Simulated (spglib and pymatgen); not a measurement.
```cif
data_Ni8Si2Tb2
_chemical_formula_sum 'Tb2 Si2 Ni8'
_space_group_name_H-M_alt 'Cmmm'
_space_group_IT_number 65
_space_group_name_Hall '-C 2 2'
_cell_length_a 5.02578
_cell_length_b 8.10966
_cell_length_c 3.91340
_cell_angle_alpha 90.000
_cell_angle_beta 90.000
_cell_angle_gamma 90.000
loop_
_space_group_symop_operation_xyz
  'x, y, z'
  '-x, -y, -z'
  '-x, -y, z'
  'x, y, -z'
  'x, -y, -z'
  '-x, y, z'
  '-x, y, -z'
  'x, -y, z'
  'x+1/2, y+1/2, z'
  '-x+1/2, -y+1/2, -z'
  '-x+1/2, -y+1/2, z'
  'x+1/2, y+1/2, -z'
  'x+1/2, -y+1/2, -z'
  '-x+1/2, y+1/2, z'
  '-x+1/2, y+1/2, -z'
  'x+1/2, -y+1/2, z'
loop_
_atom_site_label
_atom_site_type_symbol
_atom_site_symmetry_multiplicity
_atom_site_Wyckoff_symbol
_atom_site_fract_x
_atom_site_fract_y
_atom_site_fract_z
_atom_site_occupancy
Tb1 Tb 2 a 0.00000 0.00000 0.00000 1
Si1 Si 2 c 0.00000 0.50000 0.50000 1
Ni1 Ni 4 i 0.00000 0.34109 0.00000 1
Ni2 Ni 4 f 0.25000 0.25000 0.50000 1
```

Decompose the zone-centre vibrations into irreducible representations and say which are IR or Raman active.

Point group mmm, 6 atoms in the primitive cell, 18 modes. Γ = Ag + B1g + B3g + Au + 4B1u + 5B2u + 5B3u. Acoustic: B1u + B2u + B3u. IR active: 3B1u + 4B2u + 4B3u. Raman active: Ag + B1g + B3g. Silent: Au. (Labels as in phonopy's character tables, standard setting.)

State what symmetry allows for the dielectric, piezoelectric and elastic tensors.


```
Property                                                                                Value
------------------------  -------------------------------------------------------------------
Point group                                                                               mmm
Centre of inversion                                                                       yes
Chiral (Sohncke) group                                                                     no
Spontaneous polarisation                                                            forbidden
Dielectric tensor                                       3 independent; non-zero ε11, ε22, ε33
Piezoelectric tensor                                                                 all zero
Elastic tensor            9 independent; non-zero C11, C12, C13, C22, C23, C33, C44, C55, C66
```

(Cartesian frame: a along x, b in the xy plane; Voigt indices.)

Structure: Materials Project mp-1070859, relaxed with DFT. Worked out with spglib and pymatgen to 0.01 Å.
